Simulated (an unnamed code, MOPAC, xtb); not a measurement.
Potential energy curve for NaH, singlet.

Methods: PM7, restricted, heats of formation (MOPAC); UKS-PBE = unrestricted PBE/aug-cc-pVDZ run with the unnamed code; GFN1-xTB (xtb); RCCSD(T) = CCSD(T) on RHF/aug-cc-pVDZ, frozen core run with the unnamed code; FCI = full CI/aug-cc-pVDZ, frozen core (unnamed code).

Energies are in kcal/mol, each relative to the lowest point of its own curve near equilibrium.

```
R / Å         PM7     UKS-PBE    GFN1-xTB  RCCSD(T)   FCI
-----  ----------  ----------  ----------  --------  ----
1.42          1.6        21.1         8.7      24.6  24.6
1.51          0.0        12.3         3.7      14.8  14.8
1.61          1.6         5.9         0.9       7.5   7.5
1.70          5.3         2.4         0.1       3.5   3.5
1.76          8.7  (withheld)         0.0       1.8   1.8
1.83         13.4         0.2         0.3       0.6   0.6
1.89   (withheld)         0.0         0.9       0.1   0.1
1.92         20.2         0.0         1.2       0.0   0.0
1.98         25.1         0.4  (withheld)       0.1   0.1
2.04         30.1  (withheld)         3.2       0.5   0.5
2.20         44.1         3.6         6.7       2.8   2.8
2.36         57.9         7.1        11.1       6.0   6.0
2.59         76.3        12.7        18.0      11.4  11.4
2.85         94.1        19.2        26.4      17.7  17.7
3.10        108.1        24.9        35.1      23.4  23.4
3.48        124.9        31.2        48.9      30.8  30.8
3.75        129.5        34.4        58.8      34.7  34.7
4.16        135.2        37.8        73.2      38.6  38.6
4.61   (withheld)        40.1        87.0      40.8  40.8
5.15        144.9        41.6        99.9      41.8  41.8
5.68        148.7        41.8       108.5      42.1  42.1
6.62   (withheld)        41.9           —      42.3  42.3
7.65            —        41.9           —      42.3  42.3
```

Task: Complete the blanks.

Result: 
- 1.76, UKS-PBE: 1.1
- 1.89, PM7: 17.8
- 1.98, GFN1-xTB: 2.1
- 2.04, UKS-PBE: 1.0
- 4.61, PM7: 140.1
- 6.62, PM7: 154.0

A dash means that the run gave no value there, or that the column was ended at a point which the program doubted or which failed a test of continuity chosen for this set; such a test can also cut sound points.

The restricted form behind PM7 keeps the bonding electrons paired and can't separate into open-shell fragments. The unrestricted determinant behind UKS-PBE is spin-contaminated at 3.10 to 7.65 Å (<S²> up to 1.0, against 0.00 for a pure singlet). With two correlated electrons CCSD is exact in the basis where it finds the lowest root (RCCSD(T)).
